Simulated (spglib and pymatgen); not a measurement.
```cif
data_Al4Pt4Tm4
_chemical_formula_sum 'Tm4 Al4 Pt4'
_space_group_name_H-M_alt 'Pnma'
_space_group_IT_number 62
_space_group_name_Hall '-P 2ac 2n'
_cell_length_a 6.79682
_cell_length_b 4.35429
_cell_length_c 7.67801
_cell_angle_alpha 90.000
_cell_angle_beta 90.000
_cell_angle_gamma 90.000
loop_
_space_group_symop_operation_xyz
  'x, y, z'
  '-x, -y, -z'
  '-x+1/2, -y, z+1/2'
  'x+1/2, y, -z+1/2'
  'x+1/2, -y+1/2, -z+1/2'
  '-x+1/2, y+1/2, z+1/2'
  '-x, y+1/2, -z'
  'x, -y+1/2, z'
loop_
_atom_site_label
_atom_site_type_symbol
_atom_site_symmetry_multiplicity
_atom_site_Wyckoff_symbol
_atom_site_fract_x
_atom_site_fract_y
_atom_site_fract_z
_atom_site_occupancy
Tm1 Tm 4 c 0.02842 0.25000 0.68090 1
Al1 Al 4 c 0.14351 0.25000 0.06332 1
Pt1 Pt 4 c 0.26967 0.25000 0.38212 1
```

Problem. Which lines does a powder of this crystal give with Mo Kα radiation (λ = 0.71073 Å)?

Solution. Simulated powder pattern, Mo Kα, λ = 0.71073 Å (kinematic, ideal powder, no thermal factors, no anomalous dispersion; the 30 strongest lines at most, above 1 %, up to 2θ = 45°):

```json
[
 {"2θ (°)": "12.21", "I/Imax (%)": "31", "hkl": "(102)"},
 {"2θ (°)": "12.33", "I/Imax (%)": "47", "hkl": "(111)"},
 {"2θ (°)": "15.40", "I/Imax (%)": "40", "hkl": "(112)"},
 {"2θ (°)": "16.06", "I/Imax (%)": "10", "hkl": "(202)"},
 {"2θ (°)": "16.15", "I/Imax (%)": "100", "hkl": "(211)"},
 {"2θ (°)": "17.06", "I/Imax (%)": "14", "hkl": "(103)"},
 {"2θ (°)": "18.54", "I/Imax (%)": "23", "hkl": "(013)"},
 {"2θ (°)": "18.79", "I/Imax (%)": "34", "hkl": "(020)"},
 {"2θ (°)": "18.82", "I/Imax (%)": "8.3", "hkl": "(301)"},
 {"2θ (°)": "19.50", "I/Imax (%)": "19", "hkl": "(113)"},
 {"2θ (°)": "20.99", "I/Imax (%)": "22", "hkl": "(302)"},
 {"2θ (°)": "21.06", "I/Imax (%)": "7.6", "hkl": "(311)"},
 {"2θ (°)": "21.34", "I/Imax (%)": "7.7", "hkl": "(004)"},
 {"2θ (°)": "22.14", "I/Imax (%)": "7.4", "hkl": "(213)"},
 {"2θ (°)": "22.47", "I/Imax (%)": "13", "hkl": "(122)"},
 {"2θ (°)": "24.12", "I/Imax (%)": "9.6", "hkl": "(114)"},
 {"2θ (°)": "24.14", "I/Imax (%)": "8.7", "hkl": "(400)"},
 {"2θ (°)": "24.18", "I/Imax (%)": "7.0", "hkl": "(303)"},
 {"2θ (°)": "24.81", "I/Imax (%)": "6.5", "hkl": "(222)"},
 {"2θ (°)": "25.49", "I/Imax (%)": "9.1", "hkl": "(123)"},
 {"2θ (°)": "25.95", "I/Imax (%)": "6.8", "hkl": "(410)"},
 {"2θ (°)": "28.31", "I/Imax (%)": "19", "hkl": "(322)"},
 {"2θ (°)": "28.58", "I/Imax (%)": "6.8", "hkl": "(024)"},
 {"2θ (°)": "29.67", "I/Imax (%)": "8.1", "hkl": "(314)"},
 {"2θ (°)": "30.77", "I/Imax (%)": "8.5", "hkl": "(420)"},
 {"2θ (°)": "30.80", "I/Imax (%)": "6.8", "hkl": "(323)"},
 {"2θ (°)": "30.94", "I/Imax (%)": "7.5", "hkl": "(215)"},
 {"2θ (°)": "31.36", "I/Imax (%)": "16", "hkl": "(231)"},
 {"2θ (°)": "32.25", "I/Imax (%)": "7.7", "hkl": "(511)+(006)"},
 {"2θ (°)": "33.86", "I/Imax (%)": "8.7", "hkl": "(315)"}
]
```

Coordinates from mp-1095579 of the Materials Project (computed, not measured). Worked out with spglib and pymatgen to 0.01 Å.
